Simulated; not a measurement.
## OsClF (1T monolayer (Janus)): the G0W0 gap against the k mesh

Aim: the G0W0 gap of OsClF (1T monolayer (Janus)) on a series of meshes, at fixed bands and cutoff.

Method: G0W0 on PBEsol, plane waves, PAW.

## 1. Set-up

The cell holds 3 atoms: 1 Os, 1 F and 1 Cl. Its edges and angles: a = 3.437 Å, b = 3.437 Å, c = 27.400 Å, α = 90.0°, β = 90.0°, γ = 120.0°. Vacuum lies along c.

The structure was relaxed with PBEsol. The runs that relaxed it are not among those shown. Spin-orbit coupling is left out unless a step names it. The default PAW set here is soft_2. Its files were made with PBE. The Coulomb interaction is cut off across the vacuum.

## 2. The 3×3×1 mesh

Now the one-shot GW correction: screening in the RPA, then the self-energy of the levels asked for.

Input file input.yaml:

```yaml
crystal:
  lattice:
    - [3.436665523, 0.0, 0.0]
    - [-1.7183327615, 2.9762396473, 0.0]
    - [0.0, 0.0, 27.4]
  atoms:
    - { symbol: Os, position: [0.0, 0.0, 0.4997844686] }
    - { symbol: F, position: [0.3333333333, 0.6666666667, 0.5383268883] }
    - { symbol: Cl, position: [0.6666666667, 0.3333333333, 0.4616731117] }
  periodic: [true, true, false]
kpoints:
  mp_grid: { grid: [3, 3, 1] }
hamiltonian:
  xc: pbesol
scf:
  occupations: { method: fixed }
gw:
  n_empty_bands: 173
  ecut_chi: 42.0
  qp_bands: [v2, c2]
  qp_kpoints: band_edges
  screening: { model: contour_deformation }
```

Command:

```sh
dft run input.yaml --threads 8 --pin off --max-ram 13824MiB --backend cpu --events-out ev --progress --plain --runs-dir out
```

Numbers of over 12 decimals in the logs are rounded to 6 here.

The program printed:

```text
Engine: dft, aarch64-unknown-linux-gnu
Pseudopotentials: kind: paw
Pseudopotential: Os, paw, valence charge 16, recommended cutoff 420 eV (normal), Os.paw
Pseudopotential: F, paw, valence charge 7, recommended cutoff 420 eV (normal), F.paw
Pseudopotential: Cl, paw, valence charge 7, recommended cutoff 420 eV (normal), Cl.paw
Functional definition: PBEsol
  exchange = pbesol_x
  correlation = pbesol_c
Crystal: 3 atoms, lattice volume = 280.257 Å³
Basis set: ecut = 420 eV, 5431 PW (Γ)
Bands: 19, of which v1, the nominal top of the filled ones, is band 15 counted from 1 (14 counted from 0)
Symmetry: 6 space group operations
Space group: P3m1 (ITA 156), of the structure as read, at distance tolerance 6.5e-5 Å
k-points: 3 of 9 (time reversal used)
Non-local potential: Os, projectors of the file, l = 0: 3, l = 1: 2, l = 2: 2, l = 3: 1
Non-local potential: F, projectors of the file, l = 0: 2, l = 1: 2, l = 2: 1
Non-local potential: Cl, projectors of the file, l = 0: 2, l = 1: 2, l = 2: 2
PAW form: soft (Blöchl's): semilocal exchange-correlation on the pseudo side does not see the compensation charge
PAW frozen core: Os, regenerated for the run's functional, and the local potential with it (the file was generated under x = pbe(κ = 0.804, μ = 0.219515), c = pbe(β = 0.066725))
PAW frozen core: F, regenerated for the run's functional, and the local potential with it (the file was generated under x = pbe(κ = 0.804, μ = 0.219515), c = pbe(β = 0.066725))
PAW frozen core: Cl, regenerated for the run's functional, and the local potential with it (the file was generated under x = pbe(κ = 0.804, μ = 0.219515), c = pbe(β = 0.066725))
PAW one-centre angular grid: Os, 590 points (default); XC on 64 Gauss nodes
PAW one-centre angular grid: F, 110 points (default); XC on 64 Gauss nodes
PAW one-centre angular grid: Cl, 110 points (default); XC on 64 Gauss nodes
Initial density: superposition of atomic densities (neutral atoms: chi_scale 0, normalization atom), corrected by the library's trained network
Initial wavefunctions: pseudopotential atomic-orbital guess
Functional: x = pbesol(κ = 0.804, μ = 0.123457), c = pbesol(β = 0.046)
SCF iter   1: F=—  HF=-13109.890917 eV  |F-HF|=—  |Δ(HF+E_count)|=         —  Δρ=5.61e-3  dr2=1.32e-1  ethr=1.77e-3  ⟨swp⟩=8.0  Hψ=383  notcnv=0  defer=6
preconditioner: auto → none  [insulator: Δε(μ)=1.571 eV  Ē_g=9.676 eV  n_scr=16 (ndim 8)  ℏωp=9.9 eV  f_vac=0.810  ε∞_Penn≈2.1]
SCF iter   2: F=—  HF=-13109.913980 eV  |F-HF|=—  |Δ(HF+E_count)|=   2.31e-2  Δρ=4.98e-3  dr2=3.26e-1  ethr=4.40e-4  ⟨swp⟩=4.7  Hψ=167  notcnv=0  defer=5  recentre
SCF iter   3: F=—  HF=-13109.872754 eV  |F-HF|=—  |Δ(HF+E_count)|=   4.12e-2  Δρ=2.96e-3  dr2=4.35e-2  ethr=4.40e-4  ⟨swp⟩=4.0  Hψ=97  notcnv=0  defer=6
SCF iter   4: F=—  HF=-13109.867745 eV  |F-HF|=—  |Δ(HF+E_count)|=   5.01e-3  Δρ=8.25e-4  dr2=1.04e-3  ethr=1.45e-4  ⟨swp⟩=3.3  Hψ=133  notcnv=0  defer=6
SCF iter   5: F=—  HF=-13109.868134 eV  |F-HF|=—  |Δ(HF+E_count)|=   3.89e-4  Δρ=2.59e-4  dr2=9.98e-5  ethr=3.48e-6  ⟨swp⟩=3.7  Hψ=148  notcnv=0  defer=6
SCF iter   6: F=—  HF=-13109.868253 eV  |F-HF|=—  |Δ(HF+E_count)|=   1.19e-4  Δρ=1.20e-4  dr2=3.07e-5  ethr=3.33e-7  ⟨swp⟩=3.7  Hψ=120  notcnv=0  defer=6
SCF iter   7: F=—  HF=-13109.868259 eV  |F-HF|=—  |Δ(HF+E_count)|=   5.78e-6  Δρ=3.69e-5  dr2=2.83e-6  ethr=1.02e-7  ⟨swp⟩=3.3  Hψ=104  notcnv=0  defer=6
SCF iter   8: F=—  HF=-13109.868263 eV  |F-HF|=—  |Δ(HF+E_count)|=   3.55e-6  Δρ=1.33e-5  dr2=2.26e-7  ethr=9.45e-9  ⟨swp⟩=3.7  Hψ=125  notcnv=0  defer=6
SCF iter   9: F=-13109.868263 eV  HF=-13109.868263 eV  |F-HF|=1.22e-8  |Δ(HF+E_count)|=   6.06e-7  Δρ=2.62e-6  dr2=7.20e-9  ethr=3.33e-10  ⟨swp⟩=15.3  Hψ=302  notcnv=0
SCF 1 converged in 9 iterations: F = -13109.868263 eV  dr2 = 7.20e-9
[...]
NSCF: frozen V_eff on 3 k-points
G₀W₀ screening: q 1/3
[... further progress lines ...]
NSCF: frozen V_eff on 1 k-points
SCF converged after 9 iterations
Free energy (F): -13109.868263 eV
Harris-Foulkes:  -13109.868263 eV  (|F-HF|=1.22e-8)
Internal energy: -13109.868263 eV  (E = F + TS)
E sigma→0 (E₀):  -13109.868263 eV
Fermi energy:    -4.978186 eV
--- Per-component energies (eV) ---
  E_band       = -756.188182
  E_kinetic    = 936.735466
  E_local      = -48730.091782  (includes V_loc(G=0)·N_el)
  E_nonlocal   = 104.142243
  E_hartree    = 23857.169025
  E_xc         = -448.593838
  E_vxc        = -504.902401  (∫ρ·V_xc dr)
  E_paw        = -9716.099508  (= ΣΔE_a)
  E_vpaw       = -276.414932  (= ΣTr[D̂ρ^β])
  E_aug_tail   = 0.002089  (compensation charges beyond the density's cutoff)
  E_ewald      = 20886.499234
  E_core_change = 0.368808  (= ΣΔE_core)
  E_smearing   = -0.000000  (= −TS)
  E_closure    = 0.000000  (closes the sum)
  Σ components = -13109.868263   (vs F -13109.868263, Δ=0.00e0)
--- Band table (eV) ---
  k-point 0: bands = [... 11 lower, -9.8333, -6.3739, -6.3739, -4.9782, -2.3291 (-2.3291°), -2.3291 (-2.3291°), -2.1667, -0.8218]
  k-point 1: bands = [... 11 lower, -9.7858, -6.2213, -5.4705, -5.2609, -3.3626, -2.5437, 0.1866, 0.3903]
  k-point 2: bands = [... 11 lower, -10.5449, -5.9146, -5.6992, -5.2559, -3.2728, -2.5229, 1.0293, 2.1830]
  ° read free of the cell's end (the report's vacuum.weakly_bound_levels)
--- G₀W₀: contour deformation, 7 samples at zero and on the imaginary axis and 1 off it, 9 q-points, 173 empty bands' worth ---
  eigenvalues of the whole cell's RPA ε∞ on this k-mesh (on a slab, of 1 + 4πα/V) = 1.1143, 2.1532, 2.1532; static W/v taken at q = 0 is 0.623338
  gw.qp_kpoints: band_edges: 3 of 3 stored k-points solved, in 1 pass; an edge of the gap read off the rows below is read off those points alone
  `?` marks the rows in doubt; gw_qp.tsv's column doubts and the gw_qp event give each row's grounds
    ik  band        ε_KS         Σx   Σc(E_QP)       V_xc       Z   E_QP_lin       E_QP  E_QP is
     0    14     -6.3739   -25.1891     3.6146   -21.5536  0.6420    -6.3948    -6.3948  root
     0    15     -4.9782   -23.1878     2.8133   -20.2367  0.6988    -5.1169    -5.1160  root
     0    16     -2.3291   -17.7675    -4.2260   -23.2605  0.6844    -0.9221    -1.0620  root ?
     0    17     -2.3291   -17.7675    -4.2260   -23.2605  0.6844    -0.9221    -1.0620  root ?
     1    14     -5.4705   -26.6748     3.5455   -23.0377  0.6876    -5.5625    -5.5621  root
     1    15     -5.2609   -25.9639     3.2312   -22.6316  0.6878    -5.3625    -5.3620  root
     1    16     -3.3626   -16.8976    -3.5590   -21.6788  0.7184    -2.0464    -2.1403  root
     1    17     -2.5437   -18.0064    -4.2766   -23.5854  0.6876    -1.1084    -1.2414  root ?
     2    14     -5.6992   -26.0058     2.9440   -22.9243  0.6940    -5.8375    -5.8366  root
     2    15     -5.2559   -26.3506     3.4889   -22.7043  0.6965    -5.4145    -5.4134  root
     2    16     -3.2728   -18.2107    -3.2332   -22.6985  0.7117    -1.9149    -2.0183  root ?
     2    17     -2.5229   -19.0974    -4.6705   -25.0601  0.6782    -1.0835    -1.2306  root ?
```

The job ended after 11 s (8 threads of Arm Neoverse N1, shared host; peak memory 1.1 GiB).

The column dr2 measures how far the density is from self-consistency, as an energy; F and HF (Harris–Foulkes) agree once it is small.

Numbers from this step:

| Quantity | Value |
| --- | --- |
| bands summed | 188 |
| plane waves in the screening matrix | 167 |
| q-points in the mesh | 9 |
| G0W0 gap on the mesh | 2.976 eV |
| k of the valence top | 0, 0, 0 |
| k of the conduction bottom | 0, 0.3333, 0 |
| starting gap on the mesh | 1.616 eV |
| Z at the valence top | 0.6988 |
| Z at the conduction bottom | 0.7184 |
| least direct G0W0 gap on the computed points | 3.222 eV |

The gap on the mesh goes from 1.62 eV to 2.98 eV, a correction of +1.36 eV. Between the two edge states, bare exchange in place of the xc potential would open the gap by 7.73 eV, and correlation takes back 6.37 eV.

## 3. The 6×6×1 mesh

Only the mesh changes. It samples the long-range screening, which converges on its own terms.

Changes to input.yaml since step 2:

```diff
@@ -11,3 +11,3 @@
 kpoints:
-  mp_grid: { grid: [3, 3, 1] }
+  mp_grid: { grid: [6, 6, 1] }
 hamiltonian:
```

The program printed:

```text
[...]
Crystal: 3 atoms, lattice volume = 280.257 Å³
Basis set: ecut = 420 eV, 5431 PW (Γ)
Bands: 19, of which v1, the nominal top of the filled ones, is band 15 counted from 1 (14 counted from 0)
[... 1 set-up line left out ...]
[...]
k-points: 7 of 36 (time reversal used)
[...]
SCF iter   1: F=—  HF=-13109.785636 eV  |F-HF|=—  |Δ(HF+E_count)|=         —  Δρ=5.45e-3  dr2=1.11e-1  ethr=1.77e-3  ⟨swp⟩=7.9  Hψ=869  notcnv=0  defer=14
[...]
SCF iter   9: F=-13109.766772 eV  HF=-13109.766772 eV  |F-HF|=5.31e-9  |Δ(HF+E_count)|=   6.03e-8  Δρ=2.98e-6  dr2=1.61e-8  ethr=3.33e-10  ⟨swp⟩=15.4  Hψ=731  notcnv=0
SCF 1 converged in 9 iterations: F = -13109.766772 eV  dr2 = 1.61e-8
[...]
NSCF: frozen V_eff on 7 k-points
G₀W₀ screening: q 1/7
[... further progress lines ...]
SCF converged after 9 iterations
Free energy (F): -13109.766772 eV
[...]
2    14     -5.4334   -26.5922     3.6257   -23.0287  0.6566    -5.3714    -5.3711  root
     2    15     -5.2258   -25.9297     3.3488   -22.6102  0.6556    -5.1966    -5.1965  root
     2    16     -3.3374   -16.9039    -3.7093   -21.6302  0.6860    -2.2352    -2.3203  root
     2    17     -2.5144   -18.0075    -4.4854   -23.5637  0.6488    -1.3140    -1.4437  root ?
[...]
3    17     -2.5043   -18.5131    -4.3855   -23.9500  0.6455    -1.3272    -1.4529  root ?
[...]
4    17     -2.6717   -16.7022    -4.1452   -21.8762  0.6692    -1.5316    -1.6429  root ?
[...]
5    16     -3.4381   -17.7489    -3.9212   -22.7305  0.6806    -2.2820    -2.3776  root
     5    17     -2.5424   -18.2871    -4.4314   -23.7586  0.6503    -1.3786    -1.5023  root ?
     6    14     -5.6768   -25.8148     2.9651   -22.8936  0.6604    -5.6330    -5.6328  root
     6    15     -5.2241   -26.3244     3.6175   -22.6859  0.6657    -5.2451    -5.2451  root
     6    16     -3.2443   -18.1386    -3.5101   -22.6788  0.6748    -2.1174    -2.2142  root
     6    17     -2.4930   -19.1533    -4.8252   -25.0378  0.6391    -1.3019    -1.4338  root ?
[key lines of the parts left out:]
Fermi energy:    -4.882453 eV
```

Elapsed: 36 s, on 8 threads; peak memory 2.1 GiB.

This step gave:

```yaml
bands_summed: 188
plane_waves_in_the_screening_matrix: 167
q_points_in_the_mesh: 36
g0w0_gap_on_the_mesh: 2.525 eV
k_of_the_valence_top: 0, 0.1667, 0
k_of_the_conduction_bottom: 0, -0.5, 0
starting_gap_on_the_mesh: 1.424 eV
z_at_the_valence_top: 0.6672
z_at_the_conduction_bottom: 0.6796
least_direct_g0w0_gap_on_the_computed_points: 2.753 eV
```

Against the run with 3×3×1 mesh, 173 empty bands, screening to 42 eV, the gap moves by −0.45 eV, while the start moved by −0.19 eV. A band edge is found at another k point on this mesh.

## 4. The 9×9×1 mesh

Changes to input.yaml since step 3:

```diff
@@ -11,3 +11,3 @@
 kpoints:
-  mp_grid: { grid: [6, 6, 1] }
+  mp_grid: { grid: [9, 9, 1] }
 hamiltonian:
```

The program printed:

```text
[...]
Crystal: 3 atoms, lattice volume = 280.257 Å³
Basis set: ecut = 420 eV, 5431 PW (Γ)
Bands: 19, of which v1, the nominal top of the filled ones, is band 15 counted from 1 (14 counted from 0)
[... 1 set-up line left out ...]
[...]
k-points: 12 of 81 (time reversal used)
[...]
10    17     -2.5222   -18.6486    -4.5986   -24.2827  0.6457    -1.3492    -1.4867  root ?
    11    14     -5.6761   -25.8093     2.9605   -22.8938  0.6604    -5.6311    -5.6309  root
    11    15     -5.2236   -26.3235     3.6152   -22.6862  0.6661    -5.2457    -5.2457  root
    11    16     -3.2439   -18.1415    -3.5082   -22.6788  0.6745    -2.1162    -2.2148  root
    11    17     -2.4925   -19.1611    -4.8270   -25.0379  0.6389    -1.3025    -1.4427  root ?
[key lines of the parts left out:]
SCF converged after 8 iterations
Free energy (F): -13109.766837 eV
Fermi energy:    -4.880803 eV
```

Elapsed: 2.2 min, on 8 threads; peak memory 2.3 GiB.

Numbers from this step:

```yaml
bands_summed: 188
plane_waves_in_the_screening_matrix: 167
g0w0_gap_on_the_mesh: 2.504 eV
k_of_the_valence_top: 0, 0.1111, 0
k_of_the_conduction_bottom: 0.2222, 0.2222, 0
starting_gap_on_the_mesh: 1.372 eV
least_direct_g0w0_gap_on_the_computed_points: 2.754 eV
```

Against the run with 6×6×1 mesh, 173 empty bands, screening to 42 eV, the gap moves by −0.02 eV, while the start moved by −0.05 eV. A band edge is found at another k point on this mesh.

## 5. The meshes together

Times are wall times on 8 threads of Arm Neoverse N1, shared host, good to a factor of about two.

| mesh | points | irreducible | start (eV) | G0W0 (eV) | shift (eV) | mean of 1 + 4πα/V (set by the cell height) | time |
| --- | --- | --- | --- | --- | --- | --- | --- |
| 3×3×1 | 9 | 3 | 1.616 | 2.976 | +1.360 | 1.81 | 11 s |
| 6×6×1 | 36 | 7 | 1.424 | 2.525 | +1.102 | 2.41 | 36 s |
| 9×9×1 | 81 | 12 | 1.372 | 2.504 | +1.133 | 2.41 | 2.2 min |

## 6. Results

```json
{
  "3×3×1": "2.976 eV (shift +1.360)",
  "6×6×1": "2.525 eV (shift +1.102)",
  "9×9×1": "2.504 eV (shift +1.133)",
  "settings": "PBEsol start, 173 empty bands, 42 eV"
}
```

What this shows: The shift is +1.36 eV on 3×3×1 and +1.13 eV on 9×9×1. On 9×9×1 the edges lie at (0.000, 0.111, 0.000) and (0.222, 0.222, 0.000), on 6×6×1 at (0.000, 0.167, 0.000) and (0.000, 0.500, 0.000), so these two shifts belong to different pairs of states. The mean of 1 + 4πα/V (set by the cell height) ranges from 1.81 to 2.41 and ends at 2.41. The starting gap changes too, by 0.24 eV, since the meshes hold different points and converge the density differently. From 9 to 81 points the time grows 12-fold. Bands and cutoff are modest here, so the values stand off the basis limit. The mesh in the plane is coarse for a sheet; gap and any exciton binding can still move on denser ones. The runs have no spin polarisation. For a closed low-spin shell that is the natural state; where a d or f shell is open it is a constraint, and the gap is then not the crystal's own. With d states at the gap, one-shot GW leans hard on its start. The many-body steps are scalar-relativistic: spin-orbit coupling is not in them.

[Paths, hosts, dates, memory and timing lines, banners, echoed tables and standing remarks are left out of the program output.]

[Logs are printed without paths, hosts, clocks, repeated set-up lines and the standing remarks that a program may print on its own settings, such as how far it seeks lower states.]

[Runs of the session that timed out or met a known fault of the program may be left out.]

[Cells called generated may have been cut or substituted from an entry of the Crystallography Open Database or the Materials Project.]

[Hosts, paths, dates, database ids (printed as entryN), source tags and the programs' standing remarks are cut or masked in the printed files.]
